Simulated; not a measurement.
TaAs in Fm-3m

```cif
data_As4Ta4
_chemical_formula_sum 'As4 Ta4'
_space_group_name_H-M_alt 'Fm-3m'
_space_group_IT_number 225
_space_group_name_Hall '-F 4 2 3'
_cell_length_a 5.26501
_cell_length_b 5.26501
_cell_length_c 5.26501
_cell_angle_alpha 90.000
_cell_angle_beta 90.000
_cell_angle_gamma 90.000
loop_
_atom_site_label
_atom_site_type_symbol
_atom_site_symmetry_multiplicity
_atom_site_Wyckoff_symbol
_atom_site_fract_x
_atom_site_fract_y
_atom_site_fract_z
_atom_site_occupancy
As1 As 4 a 0.00000 0.00000 0.00000 1
Ta1 Ta 4 b 0.50000 0.50000 0.50000 1
```

**Question.** Decompose the zone-centre vibrations into irreducible representations and say which are IR or Raman active.

**Answer.** Point group m-3m, 2 atoms in the primitive cell, 6 modes. Γ = 2T1u. Acoustic: T1u. IR active: T1u. Raman active: none. Silent: none. (Labels as in phonopy's character tables, standard setting.)

Relaxed structure: PBE, not spin-polarised, no dispersion term. These elements were put into this structure type; it need not be a real phase. Analysis: spglib and pymatgen, 0.01 Å.
